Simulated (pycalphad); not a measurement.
Source of the numbers: pycalphad with the COST 507 light-alloy database (1999); pressure 1 atm. The database dates from 1999; later assessments differ in places, in temperatures and in the compounds included. Diffusion is slow at the low end, where real alloys seldom reach equilibrium.

**Question.** How does the equilibrium phase assembly of Zr-1.22Al (at.%) change on cooling from 2300 K to 500 K?

**Answer.** 
| T (K) | phases above | phases below |
|---|---|---|
| 2112.5 | liquid | bcc + liquid |
| 2075.7 | bcc + liquid | bcc |
| 1147.4 | bcc | bcc + hcp |
| 1146.5 | bcc + hcp | hcp |
| 554.2 | hcp | ALZR3 + hcp |
Changes were sought between steps of 100 K, so a narrower field can be missed.

Database names, with the compositions (at.%) that they take in these runs: ALZR3: Zr 75 Al 25.
